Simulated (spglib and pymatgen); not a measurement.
The cell below is in an arbitrary setting: basis, origin, orientation and order of atoms are not standard.

```cif
data_Ce2Ir2O12Sr4
_chemical_formula_sum 'Ce2 Ir2 O12 Sr4'
_space_group_name_H-M_alt 'P 1'
_space_group_IT_number 1
_cell_length_a 8.29258
_cell_length_b 14.24967
_cell_length_c 5.84289
_cell_angle_alpha 144.620
_cell_angle_beta 45.203
_cell_angle_gamma 125.063
loop_
_space_group_symop_operation_xyz
  'x, y, z'
loop_
_atom_site_label
_atom_site_type_symbol
_atom_site_fract_x
_atom_site_fract_y
_atom_site_fract_z
_atom_site_occupancy
Ce1 Ce 0.92205 0.84261 0.95284 1
Ce2 Ce 0.42205 0.34261 0.95284 1
Ir1 Ir 0.92205 0.34261 0.95284 1
Ir2 Ir 0.42205 0.84261 0.95284 1
O1 O 0.69481 0.80227 0.79701 1
O2 O 0.14929 0.88295 0.10867 1
O3 O 0.90444 0.57795 0.51656 1
O4 O 0.64929 0.30227 0.34253 1
O5 O 0.19481 0.38295 0.56315 1
O6 O 0.43966 0.07795 0.48134 1
O7 O 0.71694 0.38268 0.96245 1
O8 O 0.21694 0.80254 0.35345 1
O9 O 0.62716 0.88268 0.55223 1
O10 O 0.93966 0.10727 0.38912 1
O11 O 0.40444 0.60727 0.42434 1
O12 O 0.12716 0.30254 0.94323 1
Sr1 Sr 0.88498 0.09118 0.97701 1
Sr2 Sr 0.45912 0.59118 0.90287 1
Sr3 Sr 0.95912 0.59404 0.92867 1
Sr4 Sr 0.38498 0.09404 0.00281 1
```

### Question
What is the symmetry of this crystal? Give space group, standard cell and sites.

### Answer
Monoclinic, point group 2/m, Pearson symbol mP20; the primitive cell holds 20 atoms. Sites, in one of the equivalent choices of origin:

Space group P2₁/c (No. 14); a = 5.843 Å, b = 5.885 Å, c = 10.071 Å, α = 90.00°, β = 124.99°, γ = 90.00°

```tsv
atom	site	symmetry	x	y	z
Sr	4e	1	0.2385	0.0371	0.2486
Ce	2b	-1	0.5000	0.5000	0.5000
Ir	2c	-1	0.0000	0.0000	0.5000
O	4e	1	0.3108	0.4824	0.2353
O	4e	1	0.1573	0.2728	0.4597
O	4e	1	0.7644	0.2949	0.0401
```

Structure: Materials Project mp-6603, relaxed with DFT. Worked out with spglib and pymatgen to 0.01 Å.
